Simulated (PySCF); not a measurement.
Gas-phase reaction: 4 AsH2 = As4 + 4 H2

Computed with PySCF (xtb for GFN2) and rigid-rotor harmonic-oscillator thermochemistry at 1 bar. † marks an energy on the PBE0/def2-TZVP geometry and frequencies; other levels use their own. MP2 freezes the core. Open shells (unrestricted): AsH2 (multiplicity 2); the rest are closed-shell singlets. GFN2 has no spin-polarisation term. As: all electrons, no relativistic terms. AsH2: computed as isolated molecules; such fragments, hydroxides, amides, oligomers or adducts are transient or little studied in the gas. MP2 isn't extrapolated to the basis-set limit; its ΔH°(298 K) is -447.8 kJ in def2-SVP and -570.2 kJ in def2-TZVPP. The harmonic model lacks anharmonicity and excited electronic states, which grow with temperature; levels with a mode under 35 cm⁻¹ are left out.

```tsv
level	ΔE electronic, kJ	ΔH°(298 K), kJ	ΔS°(298 K), J/K	ΔG°(600 K), kJ
BLYP/def2-TZVP†	-444	-447	-55	-419
GFN2-xTB	-356	-362	-47	-339
M06-2X/def2-TZVP†	-470	-472	-55	-445
MP2/def2-TZVPP†	-568	-570	-55	-543
PBE0/def2-SVP†	-396	-398	-55	-371
```
ΔH° is lowest at MP2/def2-TZVPP† and highest at GFN2-xTB. No reference value is set beside these.
